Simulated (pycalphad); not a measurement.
All values are pycalphad results on the COST 507 light-alloy database (1999) (1 atm), not direct measurements. These are 1990s assessments: newer ones move some temperatures and phases. Kinetics are ignored, which matters at the lower temperatures.

How does the equilibrium phase assembly of Zn-6.64Al (at.%) change on cooling from 577 °C to 27 °C?


```tsv
T (°C)	phases above	phases below
396.3	liquid	hcp (Zn) + liquid
380.8	hcp (Zn) + liquid	fcc + hcp (Zn)
```
Changes were sought between steps of 25 K, so a narrower field can be missed.
